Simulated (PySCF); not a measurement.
Gas-phase reaction: SiF4 + 4 H = SiH4 + 4 F

Method: PySCF energies plus ideal-gas RRHO corrections (1 bar). 'Table' is the NASA 1993 thermochemical table (part measured, part estimated). † marks an energy on the PBE0/def2-TZVP geometry and frequencies. MP2 freezes the core. Open shells (unrestricted): H (multiplicity 2), F (multiplicity 2); the rest are closed-shell singlets. Spin-orbit splitting is ignored; it lowers the true energy and changes the entropy of F. MP2 isn't extrapolated to the basis-set limit.

```json
[
 {"level": "table", "ΔH°(298 K), kJ": "1094.8"},
 {"level": "BLYP/def2-TZVP†", "ΔH°(298 K), kJ": "…"},
 {"level": "MP2/def2-TZVPP†", "ΔH°(298 K), kJ": "…"},
 {"level": "PBE0/def2-SVP†", "ΔH°(298 K), kJ": "971.0"},
 {"level": "r2SCAN/def2-TZVP†", "ΔH°(298 K), kJ": "…"},
 {"level": "LDA/def2-TZVP†", "ΔH°(298 K), kJ": "1325.8"},
 {"level": "ωB97X-V/def2-TZVP†", "ΔH°(298 K), kJ": "1046.6"}
]
```

Task: Fill in the missing entries.

Result: 
- BLYP/def2-TZVP†, ΔH°(298 K), kJ: 1050.3
- MP2/def2-TZVPP†, ΔH°(298 K), kJ: 1202.3
- r2SCAN/def2-TZVP†, ΔH°(298 K), kJ: 1075.9
